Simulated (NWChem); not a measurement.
Molecule: CH$_{4}$F$_{2}$SSi; SMILES C[Si](F)(F)S

```xyz
9

C     -1.6748     1.1162     0.0000
Si     0.0154     0.3547     0.0000
F      0.8814     0.8619     1.2883
F      0.8814     0.8619    -1.2883
S     -0.1278    -1.7763     0.0000
H     -2.2431     0.8075     0.8998
H     -1.5935     2.2217     0.0000
H     -2.2431     0.8075    -0.8998
H      1.2250    -1.9435     0.0000
```
Atoms are numbered in this order, from 1.

Computed with NWChem. All runs use the structure optimised with PBE-D3(BJ)/def2-SVP. Level: M05-2X/def2-SVP with SMD (1 M gas to 1 M solution), gas-phase geometry. Reactions with the solvent are ignored.

| solvent | dielectric constant | solvation free energy (kcal/mol) | cavity-dispersion-structure term (kcal/mol) | dipole in solution (D) |
|---|---|---|---|---|
| water | 78.4 | -2.1 | 3.4 | 1.59 |
| n-hexane | 1.88 | -3.6 | -1.1 | 1.48 |
| 1-propanol | 20.5 | -5.7 | -0.4 | 1.58 |
| tetrahydrofuran | 7.43 | -5.1 | -0.3 | 1.56 |
| N,N-dimethylformamide | 37.2 | -5.1 | 0.3 | 1.59 |
| benzene | 2.27 | -4.1 | -1.1 | 1.49 |
